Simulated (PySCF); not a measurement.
Gas-phase reaction: 2 H2CSiH2 + C5H8 (cyclic) = 2 (CH3)2Si + C3H4 (allene)

Energies from PySCF, thermal terms from the rigid-rotor harmonic-oscillator model, ideal gas at 1 bar. † marks an energy on the PBE0/def2-TZVP geometry and frequencies; other levels use their own. MP2 and CCSD(T) freeze the core. All species are closed-shell singlets. H2CSiH2, (CH3)2Si: computed as isolated molecules; such fragments, hydroxides, amides, oligomers or adducts are transient or little studied in the gas. MP2 isn't extrapolated to the basis-set limit. CCSD(T) isn't extrapolated to the basis-set limit.

MP2/def2-SVP† gives ΔH°(298 K) = 102 kJ.

Q: What do CCSD(T)/def2-SVP†, PBE/def2-TZVP†, PBE/def2-SVP give?

A: CCSD(T)/def2-SVP†: 84 kJ; PBE/def2-TZVP†: 50 kJ; PBE/def2-SVP: 70 kJ. For scale, ΔH°(298 K) is 102 kJ at this level, 36 kJ at ωB97M-V/def2-TZVP†, and runs from 18 to 197 kJ over the 18 levels computed.
